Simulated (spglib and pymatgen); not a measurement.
**Ba$_{2}$YB$_{2}$ClO$_{6}$ structure problem**

```cif
data_B4Ba4Cl2O12Y2
_chemical_formula_sum 'Ba4 Y2 B4 Cl2 O12'
_space_group_name_H-M_alt 'P21/m'
_space_group_IT_number 11
_space_group_name_Hall '-P 2yb'
_cell_length_a 6.50047
_cell_length_b 5.36138
_cell_length_c 11.49124
_cell_angle_alpha 90.000
_cell_angle_beta 95.778
_cell_angle_gamma 90.000
loop_
_atom_site_label
_atom_site_type_symbol
_atom_site_symmetry_multiplicity
_atom_site_Wyckoff_symbol
_atom_site_fract_x
_atom_site_fract_y
_atom_site_fract_z
_atom_site_occupancy
Ba1 Ba 2 e 0.09790 0.25000 0.20590 1
Ba2 Ba 2 e 0.33830 0.25000 0.57440 1
Y1 Y 2 e 0.65700 0.75000 0.08800 1
B1 B 2 e 0.62880 0.25000 0.27510 1
B2 B 2 e 0.21390 0.75000 0.07270 1
Cl1 Cl 2 e 0.15200 0.75000 0.41450 1
O1 O 4 f 0.71400 0.02830 0.23840 1
O2 O 4 f 0.32800 0.53070 0.06580 1
O3 O 2 e 0.01100 0.75000 0.09300 1
O4 O 2 e 0.47960 0.25000 0.35320 1
```

Task: Which lines does a powder of this crystal give with Ag Kα radiation (λ = 0.560885 Å)?

Result: Simulated powder pattern, Ag Kα, λ = 0.560885 Å (kinematic, ideal powder, no thermal factors, no anomalous dispersion; the 30 strongest lines at most, above 1 %, up to 2θ = 30°):

| 2θ (°) | d (Å) | I/Imax (%) | hkl |
|---|---|---|---|
| 7.79 | 4.128 | 55 | (110) |
| 7.88 | 4.084 | 23 | (102) |
| 8.11 | 3.965 | 18 | (-1 1 1) |
| 8.22 | 3.911 | 7.2 | (012) |
| 8.45 | 3.805 | 14 | (111) |
| 9.36 | 3.438 | 20 | (-1 0 3) |
| 10.06 | 3.197 | 26 | (-2 0 1) |
| 10.36 | 3.106 | 100 | (013) |
| 10.61 | 3.033 | 16 | (201) |
| 12.01 | 2.681 | 33 | (020) |
| 12.20 | 2.640 | 17 | (211) |
| 12.48 | 2.581 | 19 | (-2 1 2) |
| 13.35 | 2.412 | 24 | (212) |
| 13.78 | 2.338 | 6.9 | (-2 1 3) |
| 14.12 | 2.282 | 8.2 | (114) |
| 14.38 | 2.241 | 7.0 | (122) |
| 15.25 | 2.114 | 26 | (-1 2 3) |
| 15.49 | 2.080 | 15 | (-2 1 4)+(301) |
| 15.69 | 2.054 | 20 | (-2 2 1) |
| 16.05 | 2.009 | 6.8 | (221) |
| 16.10 | 2.002 | 7.0 | (-3 1 1) |
| 16.93 | 1.905 | 8.3 | (006) |
| 18.74 | 1.723 | 8.9 | (130) |
| 18.92 | 1.707 | 11 | (313) |
| 19.96 | 1.618 | 13 | (033) |
| 20.88 | 1.548 | 6.8 | (410) |
| 21.77 | 1.485 | 11 | (-4 1 3)+(225) |
| 24.15 | 1.340 | 6.9 | (040) |
| 25.58 | 1.267 | 8.3 | (423) |
| 27.76 | 1.169 | 7.4 | (-4 3 3)+(-4 2 6) |

The structure is the DFT-relaxed one (GGA, GGA+U or r2SCAN) of Materials Project entry mp-866310. Worked out with spglib and pymatgen to 0.01 Å.
